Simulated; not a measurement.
Seven cases of bond dissociation energy of first-row species (electronic energies, kcal/mol); geometries: B3LYP-D3(BJ)/def2-TZVP. The cases were drawn at random from those of this class that have a high level and all functionals, leaving out states under which another spin lies or may lie. Left out are anions, K, Ca, elements past Kr, ionisation of Li, Na and Mg, pi-pi* triplets of linear molecules and other triplets made from a closed-shell parent. Runs that doubt their state, and full CI more than 15 mEh from coupled cluster, are set aside; a case stays where another high level and all functionals remain. AFQMC serves as high level only in triple zeta or larger, with a steady walk, a bar under 0.8 kcal/mol and agreement with other high levels or trials where they ran; where none ran, an unstable determinant or (outside 3d species) a high T1 diagnostic also bars it, so strongly correlated cases are thinned. No case was kept or dropped by the size of a functional's miss. High levels with a bar over 0.5 kcal/mol are left out too, and the seventh case lies inside the range of the six. Affinities count positive where energy is released, gaps as the second state minus the first. B3LYP is by the program in def2-TZVPD. High levels: P = CCSD(T)/CBS(cc-pVQZ,cc-pV5Z) + [CCSDT(Q) - CCSD(T)]/cc-pVDZ + core + X2C; Q = CCSD(T)/CBS(cc-pVQZ,cc-pV5Z) + [CCSDT(Q) - CCSD(T)]/cc-pVTZ + [CCSDTQ - CCSDT(Q)]/cc-pVDZ + core + X2C; R = CCSD(T)/CBS(cc-pVQZ,cc-pV5Z) + [CCSDT(Q) - CCSD(T)]/cc-pVTZ + core + X2C; S = CCSD(T)/CBS(cc-pVTZ,cc-pVQZ) + [CCSDT(Q) - CCSD(T)]/cc-pVDZ + core + X2C; T = CCSD(T)/CBS(cc-pVTZ,cc-pVQZ) + [CCSDT(Q) - CCSD(T)]/cc-pVTZ + core + X2C. Radicals and triplets start from unrestricted determinants; spin-orbit coupling is neglected. CBS(X,Y): correlation extrapolated as X^-3, Hartree-Fock from the larger set (Q,5: extrapolated as (X+1)exp(-9√X)). A bracket is a step between two methods taken in the basis named. Functionals run without relativity, which enters their misses. 'core' is core correlation in cc-pwCVTZ, 'X2C' scalar relativity in cc-pVTZ-DK, both at CCSD(T). Where a partner has so few electrons that a lower coupled-cluster level is exact, that level stands in. The UHF reference of C2H3 ([CH]=C, doublet) is spin-contaminated (<S^2> up to 0.19 over the pure value in the sets run). The UHF reference of C2HO (C#C[O], doublet) is spin-contaminated (<S^2> up to 0.07 over the pure value in the sets run). The UHF reference of BO ([B]=O, doublet) is spin-contaminated (<S^2> up to 0.05 over the pure value in the sets run).

| case | B3LYP | level | high level |
|---|---|---|---|
| CH3BF2 (difluoro(methyl)borane, SMILES CB(F)F) → BF2 (SMILES F[B]F, doublet) + CH3 (SMILES [CH3], doublet) | 108.3 | P | 114.1 |
| CH2O (SMILES C=O) → CHO (SMILES [CH]=O, doublet) + H (doublet) | 93.0 | Q | 95.2 |
| C3H6O (SMILES C(C)C=O) → C2H5 (SMILES [CH2]C, doublet) + CHO (SMILES [CH]=O, doublet) | 82.1 | S | 89.8 |
| C2H3F (SMILES C(=C)F) → C2H3 (SMILES [CH]=C, doublet) + F (doublet) | 124.5 | P | 128.1 |
| C2H2O (SMILES C#CO) → C2HO (SMILES C#C[O], doublet) + H (doublet) | 72.4 | T | 79.1 |
| C2H4O (SMILES CC=O) → CHO (SMILES [CH]=O, doublet) + CH3 (SMILES [CH3], doublet) | 85.2 | P | 90.6 |
| B2O2 (oxo(oxoboranyl)borane, SMILES O=BB=O) → 2 BO (SMILES [B]=O, doublet) | 116.6 | R | withheld |

Question: Fit a straight line from B3LYP to the high level over the first six rows by least squares, predict the seventh, and compare with the calculation.

Answer: Means: B3LYP 94.25, high level 99.48. Sxx = 1820.97, Sxy = 1719.79, slope 0.9444, intercept +10.47 kcal/mol; residual standard deviation 1.9 kcal/mol. Seventh row: 0.9444·(116.6) +10.47 = 120.6 kcal/mol. The calculation gave 116.1 kcal/mol: the line differs from it by +4.5, B3LYP itself by +0.5.
